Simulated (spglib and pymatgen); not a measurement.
## K2InCuCl6 in Fm-3m

Space group Fm-3m (No. 225); a = b = c = 10.174 Å, α = β = γ = 90.00°

```json
[
 {"atom": "K", "site": "8c", "symmetry": "-43m", "x": "0.2500", "y": "0.2500", "z": "0.2500"},
 {"atom": "In", "site": "4a", "symmetry": "m-3m", "x": "0.0000", "y": "0.0000", "z": "0.0000"},
 {"atom": "Cu", "site": "4b", "symmetry": "m-3m", "x": "0.5000", "y": "0.5000", "z": "0.5000"},
 {"atom": "Cl", "site": "24e", "symmetry": "4m.m", "x": "0.0000", "y": "0.0000", "z": "0.2530"}
]
```

**Question.** Expand the sites to the full conventional cell.

**Answer.** 40 atoms, in fractional coordinates:

```json
[
 {"atom": "K", "x": "0.2500", "y": "0.2500", "z": "0.2500"},
 {"atom": "K", "x": "0.2500", "y": "0.2500", "z": "0.7500"},
 {"atom": "K", "x": "0.2500", "y": "0.7500", "z": "0.2500"},
 {"atom": "K", "x": "0.2500", "y": "0.7500", "z": "0.7500"},
 {"atom": "K", "x": "0.7500", "y": "0.2500", "z": "0.2500"},
 {"atom": "K", "x": "0.7500", "y": "0.2500", "z": "0.7500"},
 {"atom": "K", "x": "0.7500", "y": "0.7500", "z": "0.2500"},
 {"atom": "K", "x": "0.7500", "y": "0.7500", "z": "0.7500"},
 {"atom": "In", "x": "0.0000", "y": "0.0000", "z": "0.0000"},
 {"atom": "In", "x": "0.0000", "y": "0.5000", "z": "0.5000"},
 {"atom": "In", "x": "0.5000", "y": "0.0000", "z": "0.5000"},
 {"atom": "In", "x": "0.5000", "y": "0.5000", "z": "0.0000"},
 {"atom": "Cu", "x": "0.0000", "y": "0.0000", "z": "0.5000"},
 {"atom": "Cu", "x": "0.0000", "y": "0.5000", "z": "0.0000"},
 {"atom": "Cu", "x": "0.5000", "y": "0.0000", "z": "0.0000"},
 {"atom": "Cu", "x": "0.5000", "y": "0.5000", "z": "0.5000"},
 {"atom": "Cl", "x": "0.0000", "y": "0.0000", "z": "0.2530"},
 {"atom": "Cl", "x": "0.0000", "y": "0.0000", "z": "0.7470"},
 {"atom": "Cl", "x": "0.0000", "y": "0.2470", "z": "0.5000"},
 {"atom": "Cl", "x": "0.0000", "y": "0.2530", "z": "0.0000"},
 {"atom": "Cl", "x": "0.0000", "y": "0.5000", "z": "0.2470"},
 {"atom": "Cl", "x": "0.0000", "y": "0.5000", "z": "0.7530"},
 {"atom": "Cl", "x": "0.0000", "y": "0.7470", "z": "0.0000"},
 {"atom": "Cl", "x": "0.0000", "y": "0.7530", "z": "0.5000"},
 {"atom": "Cl", "x": "0.2470", "y": "0.0000", "z": "0.5000"},
 {"atom": "Cl", "x": "0.2470", "y": "0.5000", "z": "0.0000"},
 {"atom": "Cl", "x": "0.2530", "y": "0.0000", "z": "0.0000"},
 {"atom": "Cl", "x": "0.2530", "y": "0.5000", "z": "0.5000"},
 {"atom": "Cl", "x": "0.5000", "y": "0.0000", "z": "0.2470"},
 {"atom": "Cl", "x": "0.5000", "y": "0.0000", "z": "0.7530"},
 {"atom": "Cl", "x": "0.5000", "y": "0.2470", "z": "0.0000"},
 {"atom": "Cl", "x": "0.5000", "y": "0.2530", "z": "0.5000"},
 {"atom": "Cl", "x": "0.5000", "y": "0.5000", "z": "0.2530"},
 {"atom": "Cl", "x": "0.5000", "y": "0.5000", "z": "0.7470"},
 {"atom": "Cl", "x": "0.5000", "y": "0.7470", "z": "0.5000"},
 {"atom": "Cl", "x": "0.5000", "y": "0.7530", "z": "0.0000"},
 {"atom": "Cl", "x": "0.7470", "y": "0.0000", "z": "0.0000"},
 {"atom": "Cl", "x": "0.7470", "y": "0.5000", "z": "0.5000"},
 {"atom": "Cl", "x": "0.7530", "y": "0.0000", "z": "0.5000"},
 {"atom": "Cl", "x": "0.7530", "y": "0.5000", "z": "0.0000"}
]
```

Structure: Materials Project mp-1112383, relaxed with DFT. Worked out with spglib and pymatgen to 0.01 Å.
